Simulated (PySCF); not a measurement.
Gas-phase reaction: 2 H₂O₂ + 2 GeO = Ge(OH)₄ + GeO₂

Computed with PySCF and rigid-rotor harmonic-oscillator thermochemistry at 1 bar. † marks an energy on the PBE0/def2-TZVP geometry and frequencies; other levels use their own. All species are closed-shell singlets. Ge: all electrons, no relativistic terms. Ge(OH)₄, GeO₂: computed as isolated molecules; such fragments, hydroxides, amides, oligomers or adducts are transient or little studied in the gas.

```tsv
level	ΔH°(298 K), kJ
PBE/def2-SVP	-682
PBE0/def2-QZVP†	-755
PBE0/def2-SVP†	[?]
PBE0/def2-TZVP	-757
r2SCAN/def2-TZVP†	[?]
```

Q: Complete the blanks.

A: 
- PBE0/def2-SVP†, ΔH°(298 K), kJ: -727
- r2SCAN/def2-TZVP†, ΔH°(298 K), kJ: -786
